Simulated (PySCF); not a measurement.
Gas-phase reaction: W2O6 + 2 F2O = 2 WO2F2 + 2 O2

Computed with PySCF and rigid-rotor harmonic-oscillator thermochemistry at 1 bar. † marks an energy on the PBE0/def2-TZVP geometry and frequencies; other levels use their own. MP2 freezes the core. Open shells (unrestricted): O2 (multiplicity 3); the rest are closed-shell singlets. B3LYP is the form with VWN-RPA correlation. W: scalar-relativistic def2 core potential, no spin-orbit coupling. W2O6, WO2F2: computed as isolated molecules; such fragments, hydroxides, amides, oligomers or adducts are transient or little studied in the gas. MP2 isn't extrapolated to the basis-set limit; its ΔH°(298 K) is -992.5 kJ in def2-SVP and -901.2 kJ in def2-TZVPP. The harmonic model lacks anharmonicity and excited electronic states, which grow with temperature; levels with a mode under 35 cm⁻¹ are left out. Soft modes under 120 cm⁻¹ make the harmonic entropy rough for W2O6.

```
level               ΔE electronic, kJ  ΔH°(298 K), kJ  ΔS°(298 K), J/K  ΔG°(1000 K), kJ
------------------  -----------------  --------------  ---------------  ---------------
B3LYP/def2-TZVP†                 -926            -928              163            -1089
HF/def2-TZVP†                   -1188           -1190              163            -1351
M06-2X/def2-TZVP†                -909            -911              163            -1072
MP2/def2-SVP†                    -991            -992              163            -1153
MP2/def2-TZVPP†                  -899            -901              163            -1062
PBE0/def2-SVP†                   -978            -979              163            -1140
PBE0/def2-TZVP                   -919            -920              163            -1081
LDA/def2-TZVP†                   -779            -781              163             -942
ωB97M-V/def2-TZVP†               -886            -888              163            -1049
ωB97X-V/def2-TZVP†               -912            -913              163            -1074
```
ΔH° is lowest at HF/def2-TZVP† and highest at LDA/def2-TZVP†. No reference value is set beside these.
